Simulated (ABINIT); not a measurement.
ABINIT 10.0.3, DFT, PBE, plane waves, JTH v2.0 PBE PAW: CaSiAu (from the phase in space group 187, mp-1227046), 3 atoms. Basis and mesh were picked for this test and aren't claimed converged.

```yaml
cell: 4.33, 4.33, 3.94 Å; 90, 90, 120°
task: scf
ecut: 20 Ha
pawecutdg: 40 Ha
nband: 16
k mesh (ngkpt): 4×4×4
shiftk: 0×0×0
nstep: 100
tolvrs: 1e-09
occopt: 7
tsmear: 0.002 Ha
prtwf: 0
prtden: 0
paral_kgb: 1
ranks over k-points and spins (np_spkpt): 2
ranks over bands (npband): 1
ranks over FFT planes (npfft): 1
bands a rank in one block (bandpp): 16
wfoptalg: 114
nline: 4 (default)
kptopt: 1 (default)
k-points after symmetry: 12
bands: 16
symmetry_operations: 12
```

Settings of this run: diemac = 12, dielng = 1.07748, iprcel = 0, diemix = 0.2, npulayit = 7, iscf = 17; 2 ranks.

```tsv
iteration	deltaE (Ha)	residm	nres2
1	-7.530E+01	1.223E-03	1.193E+01
2	3.078E-02	3.836E-05	3.254E+00
3	9.390E-03	8.353E-06	7.118E-01
4	4.068E-03	1.023E-05	1.403E-01
5	4.299E-04	5.632E-06	2.999E-02
6	-2.324E-04	1.146E-06	4.183E-03
7	-7.575E-06	4.075E-06	2.879E-03
8	1.437E-05	1.553E-06	2.184E-05
9	-7.876E-08	9.685E-07	3.717E-05
10	-1.083E-06	1.020E-06	2.587E-06
11	-7.924E-08	3.242E-07	1.300E-06
12	-2.662E-08	8.175E-07	2.683E-07
13	-1.383E-08	1.382E-07	1.343E-07
14	-7.537E-09	6.002E-07	7.455E-08
15	-5.071E-09	2.866E-07	4.740E-08
16	-3.371E-09	2.758E-07	3.028E-08
17	-2.129E-09	1.362E-07	1.924E-08
18	-1.375E-09	2.637E-07	1.232E-08
19	-8.831E-10	5.518E-08	7.856E-09
20	-6.376E-10	8.623E-08	5.042E-09
21	-3.917E-10	1.600E-07	3.225E-09
22	-2.721E-10	5.356E-08	2.074E-09
23	-1.961E-10	6.356E-08	1.323E-09
24	-1.268E-10	1.020E-08	8.466E-10
```

It converged after 24 SCF iterations.

Problem. The cycle is slow. Which setting should be changed?

Solution. Several could match; the one computed here: diemix = 0.7 (default) (11 SCF iterations) or diemix = 1 (11 SCF iterations) or diemix = 0.4 (13 SCF iterations), all else kept. The first change moves the result by: energy under 0.001 meV/atom, pressure under 0.001 GPa. Counts are of single runs.
